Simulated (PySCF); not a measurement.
Gas-phase reaction: 3 SnH2F2 + 2 Cl ⇌ SnH2Cl2 + 2 SnF3 + 2 H2

Computed with PySCF and rigid-rotor harmonic-oscillator thermochemistry at 1 bar. † marks an energy on the PBE0/def2-TZVP geometry and frequencies. MP2 and CCSD(T) freeze the core. Open shells (unrestricted): Cl (multiplicity 2), SnF3 (multiplicity 2); the rest are closed-shell singlets. Spin-orbit splitting is ignored; it lowers the true energy and changes the entropy of Cl. Sn: scalar-relativistic def2 core potential, no spin-orbit coupling. SnH2F2, SnH2Cl2, SnF3: computed as isolated molecules; such fragments, hydroxides, amides, oligomers or adducts are transient or little studied in the gas. MP2 isn't extrapolated to the basis-set limit. CCSD(T) isn't extrapolated to the basis-set limit.

BLYP/def2-TZVP† gives ΔH°(298 K) = -419 kJ.

### Question
What do MP2/def2-SVP†, PBE/def2-TZVP†, CCSD(T)/def2-TZVPP† give?

### Answer
MP2/def2-SVP†: -339 kJ; PBE/def2-TZVP†: -436 kJ; CCSD(T)/def2-TZVPP†: -343 kJ. For scale, ΔH°(298 K) is -419 kJ at this level, -389 kJ at ωB97M-V/def2-TZVP†, and runs from -453 to -254 kJ over the 17 levels computed.
